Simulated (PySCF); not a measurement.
Gas-phase reaction: 3 trisilylamine → c-Si₃H₆ + 3 H₂SiNH + 3 SiH₄

Method: PySCF energies plus ideal-gas RRHO corrections (1 bar). † marks an energy on the PBE0/def2-TZVP geometry and frequencies; other levels use their own. MP2 freezes the core. 6-31G* has spherical d functions here. All species are closed-shell singlets. c-Si₃H₆, H₂SiNH: computed as isolated molecules; such fragments, hydroxides, amides, oligomers or adducts are transient or little studied in the gas. MP2 isn't extrapolated to the basis-set limit; its ΔH°(298 K) is 1089.5 kJ in def2-SVP and 1121.6 kJ in def2-TZVPP. The harmonic model lacks anharmonicity and excited electronic states, which grow with temperature; levels with a mode under 35 cm⁻¹ are left out. Internal rotation in trisilylamine is treated as a harmonic vibration of one conformer, which makes the entropy rough.

ΔH° and ΔS° at 298 K: BLYP/def2-TZVP† 892 kJ, 559 J/K; HF/6-31G* 1172 kJ, 574 J/K; HF/def2-TZVP† 1187 kJ, 559 J/K; MP2/def2-SVP† 1089 kJ, 559 J/K; MP2/def2-TZVPP† 1122 kJ, 559 J/K; PBE0/def2-SVP† 1035 kJ, 559 J/K.

**Question.** With the heat capacities included, give log10 K (1 bar) at 800, 1000, 1200, 1600, 2000 K from BLYP/def2-TZVP†, HF/6-31G*, HF/def2-TZVP†, MP2/def2-SVP†, MP2/def2-TZVPP†, PBE0/def2-SVP†.

**Answer.** 
```csv
T (K),BLYP/def2-TZVP†,HF/6-31G*,HF/def2-TZVP†,MP2/def2-SVP†,MP2/def2-TZVPP†,PBE0/def2-SVP†
800,-29.4,-46.8,-48.6,-42.2,-44.3,-38.7
1000,-18.0,-31.7,-33.4,-28.3,-30.0,-25.4
1200,-10.5,-21.8,-23.3,-19.1,-20.5,-16.7
1600,-1.4,-9.5,-11.0,-7.8,-8.8,-6.0
2000,3.9,-2.4,-3.8,-1.2,-2.0,0.2
```
